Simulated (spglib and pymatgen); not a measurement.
Space group Pnnm (No. 58); a = 10.2333 Å, b = 15.6341 Å, c = 4.0252 Å, α = 90.00°, β = 90.00°, γ = 90.00°

| atom | site | symmetry | x | y | z |
|---|---|---|---|---|---|
| Hf | 4g | ..m | 0.6611 | 0.0052 | 0.0000 |
| Hf | 4g | ..m | 0.4777 | 0.2539 | 0.0000 |
| Bi | 4g | ..m | 0.3750 | 0.4435 | 0.0000 |
| Bi | 4g | ..m | 0.1540 | 0.1503 | 0.0000 |
| Bi | 4g | ..m | 0.7648 | 0.1997 | 0.0000 |
| Bi | 4g | ..m | 0.0141 | 0.6072 | 0.0000 |

Problem. List all atoms of the conventional cell.

Solution. 24 atoms, in fractional coordinates:

```
atom       x       y       z
----  ------  ------  ------
Hf    0.1611  0.4948  0.5000
Hf    0.3389  0.9948  0.0000
Hf    0.6611  0.0052  0.0000
Hf    0.8389  0.5052  0.5000
Hf    0.0223  0.7539  0.5000
Hf    0.4777  0.2539  0.0000
Hf    0.5223  0.7461  0.0000
Hf    0.9777  0.2461  0.5000
Bi    0.1250  0.9435  0.5000
Bi    0.3750  0.4435  0.0000
Bi    0.6250  0.5565  0.0000
Bi    0.8750  0.0565  0.5000
Bi    0.1540  0.1503  0.0000
Bi    0.3460  0.6503  0.5000
Bi    0.6540  0.3497  0.5000
Bi    0.8460  0.8497  0.0000
Bi    0.2352  0.8003  0.0000
Bi    0.2648  0.3003  0.5000
Bi    0.7352  0.6997  0.5000
Bi    0.7648  0.1997  0.0000
Bi    0.0141  0.6072  0.0000
Bi    0.4859  0.1072  0.5000
Bi    0.5141  0.8928  0.5000
Bi    0.9859  0.3928  0.0000
```

Coordinates from mp-1192314 of the Materials Project (computed, not measured). By spglib and pymatgen, symprec 0.01 Å.
